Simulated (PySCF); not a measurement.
Gas-phase reaction: 2 InH2Cl + F2 → 2 InH + Cl2 + 2 HF

Method: PySCF energies (xtb for GFN2) plus ideal-gas RRHO corrections (1 bar). † marks an energy on the PBE0/def2-TZVP geometry and frequencies; other levels use their own. MP2 and CCSD(T) freeze the core. All species are closed-shell singlets. In: scalar-relativistic def2 core potential, no spin-orbit coupling. InH2Cl, InH: computed as isolated molecules; such fragments, hydroxides, amides, oligomers or adducts are transient or little studied in the gas. MP2 isn't extrapolated to the basis-set limit; its ΔH°(298 K) is -57.5 kJ in def2-SVP and -130.1 kJ in def2-TZVPP. CCSD(T) isn't extrapolated to the basis-set limit; its ΔH°(298 K) is -73.0 kJ in def2-SVP and -109.5 kJ in def2-TZVPP. The harmonic model lacks anharmonicity and excited electronic states, which grow with temperature; levels with a mode under 35 cm⁻¹ are left out.

```
level                ΔE electronic, kJ  ΔH°(298 K), kJ  ΔS°(298 K), J/K  ΔG°(1000 K), kJ
-------------------  -----------------  --------------  ---------------  ---------------
CCSD(T)/def2-SVP†                  -79             -73              231             -303
CCSD(T)/def2-TZVPP†               -116            -110              231             -339
GFN2-xTB                           -98             -89              229             -315
M06-2X/def2-TZVP†                 -110            -103              231             -333
MP2/def2-SVP†                      -64             -57              231             -287
MP2/def2-TZVPP†                   -137            -130              231             -360
PBE/def2-SVP                       -49             -43              231             -273
PBE/def2-TZVP†                    -106             -99              231             -329
LDA/def2-TZVP†                     -61             -54              231             -284
```
ΔH° is lowest at MP2/def2-TZVPP† and highest at PBE/def2-SVP. No reference value is set beside these.
